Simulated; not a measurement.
Converging the k-point mesh: Ba2NF (R3m, 4 atoms in the cell)

```yaml
crystal:
  lattice:
    - [2.00479, 1.15746, 6.65508]
    - [-2.00479, 1.15746, 6.65508]
    - [0.00000, -2.31493, 6.65508]
  atoms:
    - { symbol: Ba, position: [0.76014, 0.76014, 0.76014] }
    - { symbol: Ba, position: [0.24236, 0.24236, 0.24236] }
    - { symbol: N, position: [0.50000, 0.50000, 0.50000] }
    - { symbol: F, position: [0.00000, 0.00000, 0.00000] }
```

Computed with PBEsol, default PAW files made with PBE (plane waves).

Base settings: basis.ecutwfc = 30.9 Ry; kpoints.mp_grid.grid = 7 7 7; hamiltonian.xc = pbesol; hamiltonian.pseudopotentials = {kind: paw} (the program's default PAW files); scf.occupations.method = fermi_dirac; scf.occupations.width = 0.0007 Ry.

The second cell is the first with its lattice scaled by 0.98.

Only quantities that move along the ladder and can be compared are tabulated.

The count of work is k-points × plane waves × bands × iterations; it is no time. Core times come from one kind of shared machine, to one figure; runs under 30 s give none.

The starting cell comes from a database of computed structures (which also holds hypothetical and non-ambient phases and stackings), without a prior relaxation at this level. Its lattice was rescaled by up to half a per cent. One atom was moved a little off its site on purpose. The program's pressure includes its estimate of the finite-basis (Pulay) stress.

```csv
kpoints.mp_grid.grid,free energy less the last step's (meV/atom),energy of the compressed cell less the first (meV/atom),pressure (GPa),largest difference of a force vector from the last step's (eV/Å),gap on the mesh (eV),count of work / last,core time / last (rough)
2 2 2,-46.73,-12.89,-3.12,0.131,1.007,0.0039,–
3 3 3,6.11,-1.78,-1.90,0.010,1.440,0.0067,–
4 4 4,1.66,-0.89,-1.81,0.008,0.961,0.015,–
5 5 5,0.06,-1.05,-1.83,0.003,1.147,0.021,–
6 6 6,0.01,-1.06,-1.83,0.000,0.966,0.036,–
7 7 7,0.02,-1.05,-1.83,0.000,1.058,0.049,–
8 8 8,0.00,-1.04,-1.83,0.000,0.966,0.073,–
9 9 9,0.00,-1.04,-1.83,0.000,1.022,0.095,–
10 10 10,0.00,-1.05,-1.83,0.000,0.966,0.13,–
11 11 11,0.00,-1.04,-1.83,0.000,1.003,0.16,–
12 12 12,0.00,-1.04,-1.83,0.000,0.966,0.21,–
14 14 14,0.00,-1.04,-1.83,0.000,0.966,0.32,0.3
15 15 15,0.00,-1.05,-1.83,0.000,0.986,0.39,0.2
17 17 17,0.00,-1.05,-1.83,0.000,0.982,0.55,0.4
19 19 19,0.00,-1.05,-1.83,0.000,0.979,0.75,0.6
21 21 21,0.00,-1.04,-1.83,0.000,0.976,1.0,1
```

Coarsest kpoints.mp_grid.grid that holds the pressure within 1 GPa of the last step, with all finer ones: 3 3 3, at 0.0067 of the last step's count of work; the step before is off by 1.3 GPa.

Coarsest kpoints.mp_grid.grid that holds the forces within 0.005 eV/Å of the last step, with all finer ones: 5 5 5, at 0.021 of the last step's count of work; the step before is off by 0.008 eV/Å.

The energy difference between the two cells stays within 1 meV/atom of the last step's from 3 3 3 on, the total only from 5 5 5 on: much of the error is common to both cells and cancels.

The gap on the mesh jumps up and down from mesh to mesh; it is no smooth measure of convergence.

Keys are those of the program.
